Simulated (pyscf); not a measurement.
**Four-centre exchange: HO–Ga(OH)–OH (SMILES [OH][Ga]([OH])[OH]) + SiH₄ (SMILES [SiH4]) → HO–GaH–OH (SMILES [OH][GaH][OH]) + HO–SiH₃ (SMILES O[SiH3])**

Gas phase, singlet surface, charge 0. Bonds broken: Ga1–O2, Si8–H9. Bonds formed: Ga1–H9, O2–Si8. Structures and frequencies: ωB97X-D3(BJ)/def2-SVP in PySCF.

Transition state (Å):

```xyz
12

Ga    -0.7326     0.0372    -0.4627
O     -1.1483    -0.2636     1.3602
O      0.9906    -0.3084    -0.7496
O     -1.9509    -0.3540    -1.7014
H     -0.6488    -0.8876     1.9033
H      1.2093    -0.5020    -1.6674
H     -2.8686    -0.2392    -1.4338
Si    -1.0740     1.6544     1.8182
H     -0.9148     1.6624     0.1630
H     -2.5237     1.6898     2.1415
H     -0.7043     3.1120     1.6799
H     -0.1409     1.2555     2.9192
```

One imaginary mode, 229i cm⁻¹; descent along it reached the two sides named, in the forms told below.

| bond | change | reactant side (Å) | saddle | product side |
|---|---|---|---|---|
| Ga1–O2 | breaks | 1.790 | 1.894 | 2.123 |
| Si8–H9 | breaks | 1.504 | 1.663 | 3.5 |
| Ga1–H9 | forms | 2.200 | 1.751 | 1.559 |
| O2–Si8 | forms | 3.0 | 1.973 | 1.698 |

Electronic energies relative to the separated reactants (eV):

```tsv
level	barrier	reaction energy	reverse barrier
ωB97X-D3(BJ)/def2-TZVP	0.06	-0.31	0.38
PBE/def2-TZVP	0.21	-0.30	0.51
r²SCAN/def2-TZVP	0.11	-0.33	0.44
B3LYP-D3(BJ)/def2-TZVP	0.23	-0.35	0.58
PBE0-D3(BJ)/def2-TZVP	0.11	-0.32	0.42
M06-2X/def2-TZVP	0.12	-0.27	0.40
ωB97M-D3(BJ)/def2-TZVP	0.20	-0.37	0.57
HF/def2-TZVP	0.66	-0.34	1.00
```

With ωB97M-D3(BJ)/def2-TZVP energies and thermal terms (ideal gas, 1 atm, RRHO with modes under 100 cm⁻¹ raised to 100, one conformer, R ln 2 for chiral ones without a mode under 150 cm⁻¹), in eV:

```
T (K)   ΔH‡   ΔG‡     ΔH     ΔG
-----  ----  ----  -----  -----
298    0.24  0.67  -0.37  -0.47
600    0.25  1.11  -0.38  -0.56
900    0.27  1.54  -0.38  -0.65
1200   0.30  1.95  -0.37  -0.74
```

On the reactant side the descent ends in a complex, 0.22 eV under the separated species and 0.28 eV under the saddle at ωB97X-D3(BJ)/def2-TZVP. On the product side the descent ends in an adduct with a Ga–O contact, 0.67 eV under the separated species and 1.05 eV under the saddle at ωB97X-D3(BJ)/def2-TZVP. What is counted as broken (Ga–O) persists as a longer contact in the product adduct; parting that adduct is a step of its own. This is the saddle that the search found; another between the same sides may lie lower. Elements up to Kr have no core potential and no relativistic terms here.
